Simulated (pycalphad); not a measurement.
An equivalent pycalphad script:

```python
from pycalphad import Database, equilibrium, calculate, variables as v
import numpy as np
db = Database('COST507.tdb')
comps = ['FE', 'AL', 'VA']
phases = ['AL13FE4', 'AL2FE', 'AL5FE2', 'AL5FE4', 'BCC_B2', 'FCC_A1', 'LIQUID']
eq = equilibrium(db, comps, phases, {v.X('AL'): 0.0015, v.T: np.arange(1950, 499, -40), v.P: 101325, v.N: 1}, output=['HM', 'SM'])
```

Computed with pycalphad from the COST 507 light-alloy database (1999), at 1 atm. The data set is of 1999 and partly superseded. Amounts are mole fractions of atoms. Diffusion is slow at the low end, where real alloys seldom reach equilibrium.

Results at three of the temperatures:

```
T = 1910.00 K, P = 101325 Pa, N = 1 mol of atoms
G = -118483 J/mol, H = 76866 J/mol, S = 102.28 J/(mol K)  (SER reference)
chemical potentials (J/mol): Fe -118246, Al -276323
phase             fraction      x(Fe)      x(Al)
LIQUID              1.0000     0.9985     0.0015
```

```
T = 1590.00 K, P = 101325 Pa, N = 1 mol of atoms
G = -88710 J/mol, H = 48890 J/mol, S = 86.54 J/(mol K)  (SER reference)
chemical potentials (J/mol): Fe -88485, Al -238662
phase             fraction      x(Fe)      x(Al)
FCC_A1              1.0000     0.9985     0.0015
```

```
T = 790.00 K, P = 101325 Pa, N = 1 mol of atoms
G = -29540 J/mol, H = 15044 J/mol, S = 56.44 J/(mol K)  (SER reference)
chemical potentials (J/mol): Fe -29350, Al -155987
phase             fraction      x(Fe)      x(Al)
BCC_A2              1.0000     0.9985     0.0015
```

Changes of the phase set, refined by bisection:

| T (K) | phases above | phases below |
|---|---|---|
| 1811.2 | liquid | bcc |
| 1662.9 | bcc | bcc + fcc |
| 1662.3 | bcc + fcc | fcc |
| 1194.3 | fcc | bcc + fcc |
| 1191.0 | bcc + fcc | bcc |

FCC_A1 is fcc; BCC_A2 is bcc.
